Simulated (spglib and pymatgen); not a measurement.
```
Cs2CeCl6
1.0
    7.53086     0.00000     0.00000
   -3.76543     6.52192     0.00000
    0.00000     0.00000     6.08917
Cs Ce Cl
2 1 6
Direct
  0.33333   0.66667   0.26418
  0.66667   0.33333   0.73582
  0.00000   0.00000   0.00000
  0.16756   0.33513   0.76122
  0.83244   0.66487   0.23878
  0.66487   0.83244   0.76122
  0.33513   0.16756   0.23878
  0.16756   0.83244   0.76122
  0.83244   0.16756   0.23878
```

Question: Compute the reciprocal basis b1, b2, b3 (a_i·b_j = 2π δ_ij).

Answer: rows in 1/Å:
```
0.8343  0.4817  0.0000
0.0000  0.9634  0.0000
0.0000  0.0000  1.0319
```

Zone volume 0.8294 Å⁻³.

Question: Reduce the Γ-centred 4×4×4 Monkhorst–Pack mesh by symmetry and time reversal: how many points are left?

Answer: 13 of 64.

Coordinates from mp-1101094 of the Materials Project (computed, not measured). By spglib and pymatgen, symprec 0.01 Å.
